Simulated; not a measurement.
# Mg on Au(111): change of the work function, part 3 of 4

How does Mg on the fcc site change the work function of Au(111) as the layer fills?

Plane-wave DFT, PBE, built-in PAW.

So far, work function, upper face (eV): step 2 (the clean slab) 5.16; step 3 (37 atoms, coverage 0.111 ML, cell 3x3) 3.78.

**4. Adsorbate added, k-mesh 6×6×1, coverage 0.25 ML**

System of this step: Mg/Au(111). The cell holds 17 atoms: 16 Au and 1 Mg. Its edges and angles: a = 5.770 Å, b = 5.770 Å, c = 27.609 Å, α = 90.0°, β = 90.0°, γ = 60.0°. Vacuum lies along c.

Another coverage, to see how the dipoles act on each other as their distance changes.

input.yaml

```yaml
crystal:
  lattice:
    - [5.7699913344, 0.0, 0.0]
    - [2.8849956672, 4.9969590752, 0.0]
    - [0.0, 0.0, 27.6085047203]
  atoms:
    - { symbol: Au, position: [0.0, 0.0, 0.3259865064] }
    - { symbol: Au, position: [0.1666666667, 0.1666666667, 0.4113076464] }
    - { symbol: Au, position: [0.3333333333, 0.3333333333, 0.4995777512] }
    - { symbol: Au, position: [0.0, 0.0, 0.5901112587] }
    - { symbol: Au, position: [0.0, 0.5, 0.3259865064] }
    - { symbol: Au, position: [0.1666666667, 0.6666666667, 0.4113076464] }
    - { symbol: Au, position: [0.3333333333, 0.8333333333, 0.4995777512] }
    - { symbol: Au, position: [0.0, 0.5, 0.5901112587] }
    - { symbol: Au, position: [0.5, 0.0, 0.3259865064] }
    - { symbol: Au, position: [0.6666666667, 0.1666666667, 0.4113076464] }
    - { symbol: Au, position: [0.8333333333, 0.3333333333, 0.4995777512] }
    - { symbol: Au, position: [0.5, 0.0, 0.5901112587] }
    - { symbol: Au, position: [0.5, 0.5, 0.3259865064] }
    - { symbol: Au, position: [0.6666666667, 0.6666666667, 0.4113076464] }
    - { symbol: Au, position: [0.8333333333, 0.8333333333, 0.4995777512] }
    - { symbol: Au, position: [0.5, 0.5, 0.5901112587] }
    - { symbol: Mg, position: [0.1666666667, 0.1666666667, 0.6740134936] }
kpoints:
  mp_grid: { grid: [6, 6, 1] }
hamiltonian:
  xc: pbe
scf:
  occupations: { method: fermi_dirac, width: 0.1 }
  convergence: { dr2_threshold: 1.0e-08 }
efield:
  axis: 3
  dipole_correction: true
  ramp_position: 0.97
  ramp_width: 0.06
relax:
  f_tol: 0.02
  max_steps: 60
  constraints: [{ sites: [0, 1, 4, 5, 8, 9, 12, 13] }]
output:
  dos: { projected: true, e_range: [-8, 4] }
  write_potential: true
  write_density: true
  volumetric_format: npy
  elf: true
```

On the command line:

```sh
$ dft run input.yaml --threads 4 --pin off --max-ram 16384MiB --backend cpu --events-out ev --progress --plain --runs-dir out
```

Numbers of over 12 decimals in the logs are rounded to 6 here.

The program printed:

```text
[...]
Crystal: 17 atoms, lattice volume = 796.020 Å³
Basis set: ecut = 420 eV, 15645 PW (Γ), exchange–correlation on 80×80×384 points (8 copies of the dense FFT grid, shifted against one another)
Bands: 189, of which v1, the nominal top of the filled ones, is band 157 counted from 1 (156 counted from 0)
Symmetry: 6 space group operations
[...]
k-points: 7 of 36 (time reversal used)
[...]
SCF iter   1: F=—  HF=-212310.633253 eV  |F-HF|=—  |Δ(HF+E_count)|=         —  Δρ=3.08e-3  dr2=1.51e0  ethr=1.77e-3  p=0.241 e·Å  D=5.48e-2 V/Å  ΔV_dip=-1.51 eV  dr2_dipole=2.16e-1  V_vac-E_F(+/−)=3.10/4.61 eV  ⟨swp⟩=6.7  Hψ=5207  notcnv=0  defer=94
[...]
SCF iter  10: F=-212310.583207 eV  HF=-212310.583207 eV  |F-HF|=4.66e-10  |Δ(HF+E_count)|=   2.00e-8  Δρ=5.68e-7  dr2=5.74e-9  ethr=3.18e-12  p=0.302 e·Å  D=6.87e-2 V/Å  ΔV_dip=-1.90 eV  dr2_dipole=6.42e-10  V_vac-E_F(+/−)=3.29/5.18 eV  ⟨swp⟩=17.3  Hψ=10322  notcnv=0
SCF 1 converged in 10 iterations: F = -212310.583207 eV  dr2 = 5.74e-9
[...]
relax step   1: F+E_penalty+E_count = -212310.58320682 eV  Δ(F+E_penalty+E_count) = +0.000e0 eV  max|allowed force component| = 8.961e-1 eV/Å  Δτ_max = 0.0000 Å  (10 SCF iters, accepted)
[...]
SCF iter   9: F=-212310.719403 eV  HF=-212310.719403 eV  |F-HF|=5.36e-9  |Δ(HF+E_count)|=   5.52e-8  Δρ=7.01e-7  dr2=8.84e-9  ethr=3.18e-12  p=0.327 e·Å  D=7.43e-2 V/Å  ΔV_dip=-2.05 eV  dr2_dipole=6.22e-10  V_vac-E_F(+/−)=3.15/5.20 eV  ⟨swp⟩=13.9  Hψ=9973  notcnv=0
SCF 2 converged in 9 iterations: F = -212310.719403 eV  dr2 = 8.84e-9
relax step   2: F+E_penalty+E_count = -212310.71940293 eV  Δ(F+E_penalty+E_count) = -1.362e-1 eV  max|allowed force component| = 4.766e-1 eV/Å  Δτ_max = 0.1478 Å  (9 SCF iters, accepted)
SCF iter   1: F=—  HF=-212310.730618 eV  |F-HF|=—  |Δ(HF+E_count)|=         —  Δρ=1.84e-3  dr2=6.43e-2  ethr=2.38e-4  p=0.327 e·Å  D=7.43e-2 V/Å  ΔV_dip=-2.05 eV  dr2_dipole=1.70e-2  V_vac-E_F(+/−)=3.15/5.20 eV  ⟨swp⟩=6.6  Hψ=4331  notcnv=0  defer=127
[...]
SCF iter   9: F=-212310.719610 eV  HF=-212310.719610 eV  |F-HF|=3.93e-9  |Δ(HF+E_count)|=   3.48e-8  Δρ=6.04e-7  dr2=7.44e-9  ethr=3.18e-12  p=0.347 e·Å  D=7.90e-2 V/Å  ΔV_dip=-2.18 eV  dr2_dipole=3.00e-10  V_vac-E_F(+/−)=3.03/5.21 eV  ⟨swp⟩=15.7  Hψ=9796  notcnv=0
SCF 3 converged in 9 iterations: F = -212310.719610 eV  dr2 = 7.44e-9
relax step   3: F+E_penalty+E_count = -212310.71961034 eV  Δ(F+E_penalty+E_count) = -2.074e-4 eV  max|allowed force component| = 5.954e-1 eV/Å  Δτ_max = 0.1931 Å  (9 SCF iters, accepted)
[...]
relax step   4: F+E_penalty+E_count = -212310.75012780 eV  Δ(F+E_penalty+E_count) = -3.052e-2 eV  max|allowed force component| = 2.256e-2 eV/Å  Δτ_max = 0.0839 Å  (8 SCF iters, accepted)
SCF iter   1: F=—  HF=-212310.749306 eV  |F-HF|=—  |Δ(HF+E_count)|=         —  Δρ=6.70e-5  dr2=8.32e-5  ethr=2.19e-7  p=0.338 e·Å  D=7.68e-2 V/Å  ΔV_dip=-2.12 eV  dr2_dipole=2.28e-5  V_vac-E_F(+/−)=3.09/5.21 eV  ⟨swp⟩=3.1  Hψ=2721  notcnv=0  defer=43
[...]
SCF iter   6: F=-212310.750199 eV  HF=-212310.750199 eV  |F-HF|=1.46e-9  |Δ(HF+E_count)|=   2.31e-8  Δρ=3.41e-7  dr2=2.39e-9  ethr=3.18e-12  p=0.338 e·Å  D=7.69e-2 V/Å  ΔV_dip=-2.12 eV  dr2_dipole=7.34e-10  V_vac-E_F(+/−)=3.08/5.21 eV  ⟨swp⟩=12.7  Hψ=9455  notcnv=0
SCF 5 converged in 6 iterations: F = -212310.750199 eV  dr2 = 2.39e-9
[...]
relax step   5: F+E_penalty+E_count = -212310.75019915 eV  Δ(F+E_penalty+E_count) = -7.135e-5 eV  max|allowed force component| = 2.336e-3 eV/Å  Δτ_max = 0.0058 Å  (6 SCF iters, accepted)
[...]
WARN: The output density's exchange-correlation potential varies sharply where the density is thin. Do not read a vacuum level from v_tot or v_xc, or from such a field of the output density. On a cell that repeats whose density bears no net charge and no dipole along the vacuum's axis use v_es (v_loc + v_h of the components); under efield.dipole_correction with no amplitude use v_es + v_field, which holds any externa [...]
SCF converged after 6 iterations
Free energy (F): -212310.750199 eV
[...]
Internal energy: -212310.488961 eV  (E = F + TS)
E sigma→0 (E₀):  -212310.619580 eV
Entropy (-TS):   -0.261238 eV (-15.367 meV/atom)
Fermi energy:    4.617889 eV
Dipole field:    D = 0.076913 V/Å  (p = 0.338348 e·Å, saw-weighted, corrected)
Work function:   Φ+ = 3.0835 eV   Φ− = 5.2070 eV
[...]
--- Forces (eV/Å), atoms counted from 1 ---
  atom   1  Au     0.03601102     0.02079097    -0.50406871
  atom   2  Au     0.00000000     0.00000000     0.50567613
  atom   3  Au     0.00009225     0.00005326    -0.00024448
  atom   4  Au     0.00202299     0.00116798     0.00047322
  atom   5  Au    -0.00000000    -0.04158195    -0.50406871
  atom   6  Au     0.02350883    -0.01357283     0.50796437
  atom   7  Au    -0.00000000    -0.00010652    -0.00024448
  atom   8  Au     0.00000000    -0.00233595     0.00047322
  atom   9  Au    -0.03601102     0.02079097    -0.50406871
  atom  10  Au     0.00000000     0.02714566     0.50796437
  atom  11  Au    -0.00009225     0.00005326    -0.00024448
  atom  12  Au    -0.00202299     0.00116798     0.00047322
  atom  13  Au    -0.00000000     0.00000000    -0.51802665
  atom  14  Au    -0.02350883    -0.01357283     0.50796437
  atom  15  Au    -0.00000000    -0.00000000    -0.00034488
  atom  16  Au     0.00000000     0.00000000     0.00093385
  atom  17  Mg     0.00000000    -0.00000000    -0.00065177
  max |Σ_I F_I| component: 4.01e-5 eV/Å
--- Band table (eV; the first three rows and the last of 7) ---
  k-point 0: bands = [... 153 lower, 4.5073, 4.5340, 4.5340, 5.3462, 5.3955, 5.4872, 5.4872, 5.8137, ... 28 higher]
  k-point 1: bands = [... 153 lower, 3.6624, 4.4523, 4.5804, 4.6037, 4.7965, 5.0753, 5.0761, 5.6494, ... 28 higher]
  k-point 2: bands = [... 153 lower, 3.4706, 3.8006, 4.5983, 4.6141, 4.9388, 4.9834, 5.1346, 5.6622, ... 28 higher]
  k-point 6: bands = [... 153 lower, 2.4966, 3.2292, 3.3404, 3.4140, 4.6841, 5.1544, 5.3028, 5.7831, ... 28 higher]
--- Relaxed structure (5 steps of the walk, 5 accepted, 0 SCFs on fresh bases) ---
  F+E_penalty+E_count = -212310.75019915 eV   max|allowed force component| = 2.336e-3 eV/Å
  atoms:
[...]
- { symbol: Au, position: [0.166667, 0.166667, 0.411308] }
    - { symbol: Au, position: [0.333669, 0.333669, 0.500173] }
    - { symbol: Au, position: [-0.00278948, -0.00278948, 0.591289] }
    - { symbol: Au, position: [2.7755575615628914e-17, 0.500000, 0.3259865064] }
    - { symbol: Au, position: [0.166667, 0.666667, 0.411308] }
    - { symbol: Au, position: [0.333669, 0.832662, 0.500173] }
    - { symbol: Au, position: [-0.00278948, 0.505579, 0.591289] }
    - { symbol: Au, position: [0.500000, -1.7959490104491818e-17, 0.3259865064] }
    - { symbol: Au, position: [0.666667, 0.166667, 0.411308] }
    - { symbol: Au, position: [0.832662, 0.333669, 0.500173] }
    - { symbol: Au, position: [0.505579, -0.00278948, 0.591289] }
    - { symbol: Au, position: [0.500000, 0.500000, 0.3259865064] }
    - { symbol: Au, position: [0.666667, 0.666667, 0.411308] }
    - { symbol: Au, position: [0.833333, 0.833333, 0.499545] }
    - { symbol: Au, position: [0.500000, 0.500000, 0.595720] }
    - { symbol: Mg, position: [0.166667, 0.166667, 0.664492] }
```

Wall time 3 min (4 threads of Arm Neoverse V1, shared host); peak memory 3.4 GiB.

The steps of the relaxation:

| step | energy less that of the first step (eV) | largest force component (eV/Å) |
| --- | --- | --- |
| 1 | 0.0000 | 0.8961 |
| 2 | -0.1362 | 0.4766 |
| 3 | -0.1364 | 0.5954 |
| 4 | -0.1669 | 0.0226 |
| 5 | -0.1670 | 0.0023 |

The run keeps the 6 symmetry operations that it works with, so distortions that break them were not tested.

The atoms that moved most (Å):

| atom | dx | dy | dz | length |
| --- | --- | --- | --- | --- |
| Mg17 | 0.000 | 0.000 | -0.263 | 0.263 |
| Au16 | 0.000 | 0.000 | 0.155 | 0.155 |
| Au4 | -0.024 | -0.014 | 0.033 | 0.043 |
| Au12 | 0.024 | -0.014 | 0.033 | 0.043 |
| Au8 | 0.000 | 0.028 | 0.033 | 0.043 |
| Au11 | -0.003 | 0.002 | 0.016 | 0.017 |
| Au3 | 0.003 | 0.002 | 0.016 | 0.017 |
| Au7 | 0.000 | -0.003 | 0.016 | 0.017 |

The relaxed structure:

```xyz
17
Lattice="5.7700 0.0000 0.0000 2.8850 4.9970 0.0000 0.0000 0.0000 27.6085" Properties=species:S:1:pos:R:3
Au    0.0000    0.0000    9.0000
Au    1.4425    0.8328   11.3556
Au    2.8879    1.6673   13.8090
Au   -0.0241   -0.0139   16.3246
Au    1.4425    2.4985    9.0000
Au    2.8850    3.3313   11.3556
Au    4.3275    4.1608   13.8090
Au    1.4425    2.5264   16.3246
Au    2.8850    0.0000    9.0000
Au    4.3275    0.8328   11.3556
Au    5.7671    1.6673   13.8090
Au    2.9091   -0.0139   16.3246
Au    4.3275    2.4985    9.0000
Au    5.7700    3.3313   11.3556
Au    7.2125    4.1641   13.7917
Au    4.3275    2.4985   16.4469
Mg    1.4425    0.8328   18.3456
```

Numbers from this step:

```yaml
energy_at_zero_smearing: -212310.6196 eV
work_function_upper_face: 3.084 eV
work_function_lower_face: 5.207 eV
dipole_along_the_normal: 0.3383 e·Å
step_between_the_vacuum_levels: -2.123 eV
```

The density of states has structure finer than the step of the table below, so its rows give means over 0.25 eV, whole bins alone (the curve runs from -8 to 1.98 eV). Peaks (eV: height): -5.230: 56.1, -4.360: 62.9, -4.180: 56.2, -3.970: 72.3, -3.520: 75.8, -3.280: 62.7, -2.140: 54.2.

Density of states against energy, zero at the Fermi level; means over each step:

energy (eV), density of states (states/eV a cell) and a bar:
```
    -7.75        2.9 
    -7.50        2.4 
    -7.25        3.1 
    -7.00        8.4 ####
    -6.75        6.9 ###
    -6.50       15.6 ########
    -6.25       21.6 ############
    -6.00       33.6 ####################
    -5.75       25.6 ###############
    -5.50       22.7 #############
    -5.25       25.4 ###############
    -5.00       30.7 ##################
    -4.75       35.3 #####################
    -4.50       37.6 ######################
    -4.25       45.1 ###########################
    -4.00       49.4 ##############################
    -3.75       29.6 #################
    -3.50       38.6 #######################
    -3.25       33.7 ####################
    -3.00       37.9 #######################
    -2.75       40.7 ########################
    -2.50       31.5 ###################
    -2.25       37.9 #######################
    -2.00       39.2 #######################
    -1.75       17.5 ##########
    -1.50        7.4 ###
    -1.25        7.8 ###
    -1.00        5.4 ##
    -0.75        3.5 #
    -0.50        3.4 #
    -0.25        5.9 ##
     0.00        8.4 ####
     0.25        3.0 
     0.50        8.9 ####
     0.75        3.4 #
     1.00        4.3 #
     1.25        6.2 ##
     1.50        8.1 ####
     1.75        5.3 ##
```

Projected DOS per atom over height of the atomic layer and energy from the Fermi level. Layers: Au4 Au4 Au4 Au4 Mg from below.

Values in states/eV, 22 rows by 5 columns, each cell a mean:
```
0.23 0.22 0.21 0.16 0.02
0.23 0.24 0.26 0.21 0.18
0.12 0.16 0.14 0.12 0.33
0.27 0.27 0.19 0.31 0.63
0.38 0.32 0.40 0.34 0.43
0.19 0.17 0.17 0.16 0.49
0.33 0.26 0.21 0.29 0.33
0.51 0.38 0.47 0.38 0.31
2.06 2.12 1.73 0.90 0.18
2.62 2.38 2.30 1.85 0.13
2.88 1.81 2.37 2.81 0.14
2.14 1.38 2.21 2.61 0.13
2.42 1.46 1.62 2.50 0.12
3.11 2.64 2.56 2.98 0.15
1.89 2.38 2.23 2.51 0.13
1.34 1.57 2.03 2.17 0.15
1.19 1.52 1.53 1.62 0.05
1.62 2.58 1.91 1.56 0.05
0.72 1.57 1.27 0.79 0.05
0.36 0.70 0.50 0.39 0.06
0.13 0.20 0.19 0.19 0.03
0.10 0.22 0.17 0.15 0.02
```
Columns: height of the atomic layer (Å) from 9 to 18.3 (not evenly spaced); rows upwards: energy from the Fermi level (eV) from -7.96 to 1.95.

Valence density in the ca plane at fractional y = 0.167, with atoms of Au and Mg within 0.2 Å of it. It is the smooth field of the valence electrons, not physical close to the nuclei.

Ten steps, logarithmic in the rise over the least value, from '0' (0 e/Å³) to '9' (22 e/Å³), each cell a mean:
```
32111221112344211234421100000000000000000000
32111221112344211234321000000000000000000000
21123443111232211123221000000000000000000000
11136775311111100111110000000000000000000000
11247886411111100011110000000000000000000000
11247886311111100111110000000000000000000000
21125664211222111122211000000000000000000000
32112332112343211234321000000000000000000000
32111111112344211234421000000000000000000000
32112332112343211233321100000000000000000000
21125664211222111122211134200000000000000000
11247886311111100011111488610000000000000000
11247886411111100011111499710000000000000000
11136775311111100111111267400000000000000000
21123443111232211123221111000000000000000000
```
Columns run along c (16.0 Å, from fractional 0.34 to 0.92 of the cell), rows up along a (5.8 Å). Atoms in or near the plane, at fractional coordinates: Au at (0.41, 0.17), Au at (0.41, 0.67), Mg at (0.66, 0.17).

ELF in the ca plane at fractional y = 0.167, with atoms of Au and Mg within 0.2 Å of it. It is the smooth field of the valence electrons, not physical close to the nuclei.

Ten even steps from '0' (0.00) to '9' (0.96), each cell a mean:
```
32112222112344321234333332358887632000000000
32112222112344321234333333455553210000000000
22123443212233211223322222222110000000000000
22235665322222111122221110000000000000000000
22246775322221111112221100000000000000000000
22245665322222111122221110000000000000000000
22234554222222211222222111111000000000000000
32122332212333221233332223333332100000000000
32112222122444321234433333467775421000000000
32122332212333221233333211147998753100000000
22234554212222211222232122115999875210000000
21245665321222111112221233313899986310000000
21246775321121111112221232412899986410000000
22235665321222111122231134304999975310000000
22123443212233211223333100027999864200000000
```
Columns run along c (16.0 Å, from fractional 0.34 to 0.92 of the cell), rows up along a (5.8 Å). Atoms in or near the plane, at fractional coordinates: Au at (0.41, 0.17), Au at (0.41, 0.67), Mg at (0.66, 0.17).

Electrostatic potential energy in the ca plane at fractional y = 0.167, with atoms of Au and Mg within 0.2 Å of it. With pseudopotentials it is smooth inside the atoms' cores, unlike the true potential.

Ten even steps from '0' (-44 eV) to '9' (9 eV), each cell a mean:
```
68999889998645799865589998999999999999999999
68999889998645799864589999999999999999999999
89986457899777899987789999999999999999999999
99861002799989999999999999999999999999999999
99840000699999999999999999999999999999999999
99850001699999999999999999999999999999999999
89974125899888999988899999999999999999999999
78998778998756899875689999999999999999999999
68999999998645799864589999999999999999999999
78998778998756899876689888889999999999999999
89974125899888999988898754688999999999999999
99850001699999999999998400278999999999999999
99840000699999999999998300068999999999999999
99861002799999999999998621478999999999999999
78986457999877899987788877789999999999999999
```
Columns run along c (16.0 Å, from fractional 0.34 to 0.92 of the cell; values clipped at the 3rd and 97th percentile), rows up along a (5.8 Å). Atoms in or near the plane, at fractional coordinates: Au at (0.41, 0.17), Au at (0.41, 0.67), Mg at (0.66, 0.17).

The relaxation took 5 steps and lowered the energy by 0.17 eV; the largest force on the free atoms ends at 0.0023 eV/Å.

By hand: a sheet of dipoles makes a step −p/(ε₀A) in the electron's potential. With e/ε₀ = 180.95 V·Å, p = 0.3383 e·Å and A = 28.83 Å², that is −180.95 × (0.3383) / 28.83 = -2.123 eV, and the two vacuum levels of the run differ by -2.123 eV.

The covered face has 3.08 eV, -2.08 eV against the clean one; the bare back face has moved by +0.12 eV, a measure of how thin the slab is.

**5. Adsorbate added, k-mesh 6×6×1, coverage 0.5 ML**

System of this step: Mg/Au(111). The cell holds 18 atoms: 16 Au and 2 Mg. Its edges and angles: a = 5.770 Å, b = 5.770 Å, c = 27.609 Å, α = 90.0°, β = 90.0°, γ = 60.0°. Vacuum lies along c.

Another coverage, to see how the dipoles act on each other as their distance changes.

input.yaml, as its differences from that of step 4:

```diff
@@ -23,2 +23,3 @@
     - { symbol: Mg, position: [0.1666666667, 0.1666666667, 0.6740134936] }
+    - { symbol: Mg, position: [0.6666666667, 0.1666666667, 0.6740134936] }
 kpoints:
```

The program printed:

```text
[...]
Crystal: 18 atoms, lattice volume = 796.020 Å³
Basis set: ecut = 420 eV, 15645 PW (Γ), exchange–correlation on 80×80×384 points (8 copies of the dense FFT grid, shifted against one another)
Bands: 195, of which v1, the nominal top of the filled ones, is band 162 counted from 1 (161 counted from 0)
Symmetry: 4 space group operations
[...]
- { symbol: Au, position: [0.500000, 0.500000, 0.3259865064] }
    - { symbol: Au, position: [0.66666666665, 0.666667, 0.411308] }
    - { symbol: Au, position: [0.833533, 0.832933, 0.499991] }
    - { symbol: Au, position: [0.496754, 0.506492, 0.592646] }
    - { symbol: Mg, position: [0.171818, 0.156365, 0.670269] }
    - { symbol: Mg, position: [0.671818, 0.156365, 0.670269] }
[key lines of the parts left out:]
SCF converged after 8 iterations
Free energy (F): -214234.772583 eV
Fermi energy:    4.693284 eV
Dipole field:    D = 0.050965 V/Å  (p = 0.224198 e·Å, saw-weighted, corrected)
Work function:   Φ+ = 3.7997 eV   Φ− = 5.2067 eV
```

The job ended after 5.2 min (4 threads; peak memory 4.1 GiB).

(Part 3 of 4 ends here.)

[Logs are printed without paths, hosts, clocks, repeated set-up lines and the standing remarks that a program may print on its own settings, such as how far it seeks lower states.]

[Hosts, paths, dates, database ids (printed as entryN), source tags and the programs' standing remarks are cut or masked in the printed files.]

[Maps of the electrostatic potential energy from the program leave out the sawtooth potential of an applied field or a dipole correction, so their vacuum need not be flat; planar profiles and work functions include it.]
